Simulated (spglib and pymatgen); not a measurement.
Space group Pnma (No. 62); a = 7.822 Å, b = 3.945 Å, c = 10.675 Å, α = 90.00°, β = 90.00°, γ = 90.00°

| atom | site | symmetry | x | y | z |
|---|---|---|---|---|---|
| Li | 4c | .m. | 0.0091 | 0.7500 | 0.1100 |
| Nd | 4c | .m. | 0.1398 | 0.2500 | 0.3649 |
| Ge | 4c | .m. | 0.2224 | 0.2500 | 0.0681 |
| Ge | 4c | .m. | 0.1562 | 0.2500 | 0.6831 |

### Question
Generate every atomic position in the conventional cell.

### Answer
16 atoms, in fractional coordinates:

```json
[
 {"atom": "Li", "x": "0.0091", "y": "0.7500", "z": "0.1100"},
 {"atom": "Li", "x": "0.4909", "y": "0.2500", "z": "0.6100"},
 {"atom": "Li", "x": "0.5091", "y": "0.7500", "z": "0.3900"},
 {"atom": "Li", "x": "0.9909", "y": "0.2500", "z": "0.8900"},
 {"atom": "Nd", "x": "0.1398", "y": "0.2500", "z": "0.3649"},
 {"atom": "Nd", "x": "0.3602", "y": "0.7500", "z": "0.8649"},
 {"atom": "Nd", "x": "0.6398", "y": "0.2500", "z": "0.1351"},
 {"atom": "Nd", "x": "0.8602", "y": "0.7500", "z": "0.6351"},
 {"atom": "Ge", "x": "0.2224", "y": "0.2500", "z": "0.0681"},
 {"atom": "Ge", "x": "0.2776", "y": "0.7500", "z": "0.5681"},
 {"atom": "Ge", "x": "0.7224", "y": "0.2500", "z": "0.4319"},
 {"atom": "Ge", "x": "0.7776", "y": "0.7500", "z": "0.9319"},
 {"atom": "Ge", "x": "0.1562", "y": "0.2500", "z": "0.6831"},
 {"atom": "Ge", "x": "0.3438", "y": "0.7500", "z": "0.1831"},
 {"atom": "Ge", "x": "0.6562", "y": "0.2500", "z": "0.8169"},
 {"atom": "Ge", "x": "0.8438", "y": "0.7500", "z": "0.3169"}
]
```

Coordinates from mp-1188849 of the Materials Project (computed, not measured). Worked out with spglib and pymatgen to 0.01 Å.
